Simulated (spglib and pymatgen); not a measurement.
**Dy2SeOF2: a form to analyse**

Space group P6₃/m (No. 176); a = 13.431 Å, b = 13.431 Å, c = 3.742 Å, α = 90.00°, β = 90.00°, γ = 120.00°

```csv
atom,site,symmetry,x,y,z
Dy,6h,m..,0.6021,0.1165,0.2500
Dy,6h,m..,0.2890,0.0552,0.2500
Se,6h,m..,0.2809,0.4873,0.2500
O,6h,m..,0.0142,0.4266,0.2500
F,6h,m..,0.1060,0.2072,0.2500
F,6h,m..,0.3142,0.2475,0.2500
```

Primitive lattice vectors (Å):
```
13.4310   0.0000   0.0000
-6.7155  11.6316   0.0000
 0.0000   0.0000   3.7421
```

Q: Compute the reciprocal basis b1, b2, b3 (a_i·b_j = 2π δ_ij).

A: rows in 1/Å:
```
0.4678  0.2701  0.0000
0.0000  0.5402  0.0000
0.0000  0.0000  1.6790
```

Zone volume 0.4243 Å⁻³.

Q: How many irreducible k-points remain of a Γ-centred 4×4×12 mesh, with time reversal?

A: 28 of 192.

The structure is the DFT-relaxed one (GGA, GGA+U or r2SCAN) of Materials Project entry mp-1194579. Worked out with spglib and pymatgen to 0.01 Å.
